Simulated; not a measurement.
System: C₄H₆, charge 0, singlet. C4H6 (SMILES CC1=CC1).
B3LYP-D3(BJ)/def2-TZVP minimum from the program:
```xyz
10

C      1.6187     0.0115    -0.0579
C      0.1521     0.0824     0.0417
C     -0.9339     0.6623     0.4214
C     -1.1205    -0.6336    -0.3228
H      1.9890    -0.9037     0.4120
H      1.9284    -0.0233    -1.1059
H      2.0955     0.8683     0.4200
H     -1.4320     1.4777     0.9142
H     -1.4080    -1.5341     0.2209
H     -1.4709    -0.6200    -1.3553
```

Wanted: atomisation energy (electronic, to ground-state atoms), in kcal/mol. Radicals and triplets start from unrestricted determinants; spin-orbit coupling is neglected. CBS(X,Y): correlation extrapolated as X^-3, Hartree-Fock from the larger set. A bracket is a step between two methods taken in the basis named. Functionals run without relativity, which enters their misses. Double hybrids freeze cores in their MP2 part. '+ core + X2C': CCSD(T) terms for core correlation (cc-pwCVTZ) and scalar relativity (cc-pVTZ-DK). Where a partner has so few electrons that a lower coupled-cluster level is exact, that level stands in.

CCSD(T)/CBS(cc-pVTZ,cc-pVQZ) + [CCSDT(Q) - CCSD(T)]/cc-pVDZ + core + X2C gives 982.7 kcal/mol.

Task: What does PBE/def2-TZVPD give here, and how do the other levels compare?

Result: PBE gives 1006.1 kcal/mol, 23.4 kcal/mol above it. Differences of the others: r2SCAN/def2-TZVPD 1.0; B3LYP/def2-TZVPD -6.5; PBE0/def2-TZVPD 7.7; wB97M-V/def2-TZVPD 0.4; B2PLYP/def2-TZVPD -12.2; CCSD(T)/CBS(cc-pVTZ,cc-pVQZ) + core + X2C -0.5 kcal/mol. Nearer than PBE: r2SCAN/def2-TZVPD, B3LYP/def2-TZVPD, PBE0/def2-TZVPD, wB97M-V/def2-TZVPD, B2PLYP/def2-TZVPD, CCSD(T)/CBS(cc-pVTZ,cc-pVQZ) + core + X2C.
